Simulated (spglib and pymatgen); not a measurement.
# Tb4MgCo in F-43m

```cif
data_Co16Mg16Tb64
_chemical_formula_sum 'Tb64 Mg16 Co16'
_space_group_name_H-M_alt 'F-43m'
_space_group_IT_number 216
_space_group_name_Hall 'F -4 2 3'
_cell_length_a 13.53253
_cell_length_b 13.53253
_cell_length_c 13.53253
_cell_angle_alpha 90.000
_cell_angle_beta 90.000
_cell_angle_gamma 90.000
loop_
_atom_site_label
_atom_site_type_symbol
_atom_site_symmetry_multiplicity
_atom_site_Wyckoff_symbol
_atom_site_fract_x
_atom_site_fract_y
_atom_site_fract_z
_atom_site_occupancy
Tb1 Tb 24 f 0.00000 0.00000 0.18639 1
Tb2 Tb 24 g 0.06191 0.25000 0.25000 1
Tb3 Tb 16 e 0.65609 0.65609 0.65609 1
Mg1 Mg 16 e 0.42132 0.42132 0.42132 1
Co1 Co 16 e 0.85947 0.85947 0.85947 1
```

Question: Describe the stacking of atomic layers parallel to (110) and the surface mesh of an ideal cut.

Answer: Surface mesh 9.569 Å × 13.533 Å, angle 90.0°, area 129.49 Å². The stacking repeats (up to a lateral shift) every 4.784 Å. Layers (atoms within 0.1 Å grouped), per mesh:

```
layer  height (Å)        atoms  gap to next (Å)
-----  ----------  -----------  ---------------
1            0.00           Mg             0.29
2            0.29          Tb5             0.30
3            0.59           Co             0.59
4            1.18           Co             0.30
5            1.49          Tb5             0.29
6            1.77           Mg             1.51
7            3.28  Co2 Tb6 Mg2             1.51
```

The structure is the DFT-relaxed one (GGA, GGA+U or r2SCAN) of Materials Project entry mp-1208464. (spglib and pymatgen; tolerance 0.01 Å.)
